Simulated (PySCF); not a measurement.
One ligand Y is varied and pulled off as a radical: Cd(F)1–Y. Isolated molecules, 0 K electronic values unless said otherwise. One relaxed conformer stands for each flexible species; it need not be the lowest. Multiplicities are imposed; where one is given, others were not computed. Strings in code marks are SMILES.

Method: PBE-D3(BJ)/def2-TZVP // BP86-D3(BJ)/def2-SVP (PySCF). 

| species | charge on the central atom (Mulliken) (e) | mean distance from the central atom to its bonded neighbours (Å) |
|---|---|---|
| ligand removed as a radical ([Cd(F)]) | 0.52 | 2.008 |
| Y = F | ? | 1.929 |
| Y = Br | 0.82 | ? |
| Y = OH ([Cd(F)(OH)]) | 0.87 | 1.954 |
| Y = CH3 ([Cd(F)(CH3)]) | 0.72 | 2.019 |
| Y = OCH3 | 0.85 | 1.957 |
| Y = N(CH3)2 ([Cd(F)(N(CH3)2)]) | 0.71 | ? |
| free radical OH (`[OH]`) | – | – |
| free radical NH2 (`[NH2]`) | – | – |
| free radical OCH3 (`C[O]`) | – | – |
| free radical N(CH3)2 | – | – |
| free radical SH | – | – |

Q: Fill in the missing entries.

A: 
- Y = F, charge on the central atom (Mulliken) (e): 0.99
- Y = Br, mean distance from the central atom to its bonded neighbours (Å): 2.172
- Y = N(CH3)2 ([Cd(F)(N(CH3)2)]), mean distance from the central atom to its bonded neighbours (Å): 1.980
